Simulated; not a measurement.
# A worked fit of the energy against the cutoff, with one run withheld: LiCl (I4mm, 2 atoms in the cell)

```
CELL_PARAMETERS angstrom
      0.00000     2.57771     2.57771
      2.57771     0.00000     2.57771
      2.57771     2.57771     0.00000
ATOMIC_POSITIONS crystal
  Li 0.00970 0.00970 0.99030
  Cl 0.50000 0.50000 0.50000
```

Method of the run: PBEsol, default PAW files made with PBE (plane waves).

Base settings: basis.ecutwfc = 420 eV; kpoints.mp_grid.grid = 8 8 8; hamiltonian.xc = pbesol; hamiltonian.pseudopotentials = {kind: paw} (the program's default PAW files); scf.occupations.method = fermi_dirac; scf.occupations.width = 0.05 eV.

The last step of the ladder, which sets the zero, is basis.ecutwfc = 1010 eV.

The starting cell has typed, rounded lattice constants, without a prior relaxation at this level. Its lattice was rescaled by up to half a per cent. One atom was moved a little off its site on purpose.

An empirical form for the window shown: the miss falls exponentially with the largest wave vector, which goes as √cutoff: ln(ΔF) = a + b·√cutoff.

| basis.ecutwfc | √cutoff (√eV) | F less the last step's (meV/atom) | ln of it |
|---|---|---|---|
| 170 eV | 13.038 | 878.43 | 6.778 |
| 190 eV | 13.784 | 433.53 | 6.072 |
| 210 eV | 14.491 | ? | ? |
| 230 eV | 15.166 | 99.76 | 4.603 |
| 250 eV | 15.811 | 47.15 | 3.853 |

Question: Fit the line to the 4 rows given and predict the withheld one.

Answer: Means: x̄ = 14.450, ȳ = 5.3265. Σ(x − x̄)(y − ȳ) = -5.069 and Σ(x − x̄)² = 4.802, so b = -1.056 and a = ȳ − b·x̄ = 20.586; ΔF halves for each 0.66 in √cutoff. The largest residual of the fitted rows is 0.042. At x = 14.491 the line gives 5.284, that is 197 meV/atom. The run gave 211.22 meV/atom, a miss of 14.22 meV/atom (7 %). The table is a window of a longer ladder. The rows were chosen because the form fits them, the withheld one included, so this shows the method and is no test of the form.

Left out of this page: 10 runs of the series outside the window shown, repeating another row's setting, or not comparable.

Keys are those of the program.
